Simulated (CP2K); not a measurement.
Band structure of a (100) slab of Si (cut from a parent of space group no. 227; 4 atoms in the cell).

```
CELL_PARAMETERS angstrom
      3.84928     0.00000     0.00000
     -3.84928     3.84928     0.00000
      0.00000     0.00000    18.08280
ATOMIC_POSITIONS crystal
  Si 0.50306 0.00260 0.39040
  Si 0.99653 0.50618 0.60842
  Si 0.49741 0.49490 0.53893
  Si 0.00301 0.99633 0.46226
```

Computed with PBE, GPW, DZVP-MOLOPT-SR-GTH basis, GTH-PBE potentials (GTH_POTENTIALS) (CP2K 2026.2).

Settings: CUTOFF = 400 Ry; REL_CUTOFF = 50 Ry; SMEAR/METHOD = GAUSSIAN; SIGMA = 0.1 eV; KPOINTS/SCHEME = MONKHORST-PACK 8 6 1; GAMMA_CENTERED = T; XC_FUNCTIONAL = PBE; Si/BASIS_SET = DZVP-MOLOPT-SR-GTH-q4; Si/POTENTIAL = GTH-PBE-q4; METHOD = GPW; EPS_DEFAULT = 1e-10; EXTRAPOLATION = USE_GUESS; NGRIDS = 4; SCF_GUESS = ATOMIC.

The starting cell comes from a database of computed structures (which also holds hypothetical and non-ambient phases and stackings), without a prior relaxation at this level. The slab is cut from that crystal, and its faces are unrelaxed. Its atoms were displaced at random. Spin polarisation is off, though cut faces can carry moments; the slab shows no gap. Values carry the incompleteness of an atom-centred basis.

Levels in eV from the Fermi level, bands 5 to 10:
```tsv
point	5	6	7	8	9	10
M	-3.06	-3.04	-1.36	-1.30	0.18	0.20
Γ	-1.96	-1.48	-0.84	0.42	1.24	1.65
X	-1.38	-1.35	-1.30	-1.14	0.92	0.96
```

Bands cross the Fermi level along this path, so the cell is metallic at this level.

Higher empty bands are left out: an atom-centred basis made for the valence describes them poorly.
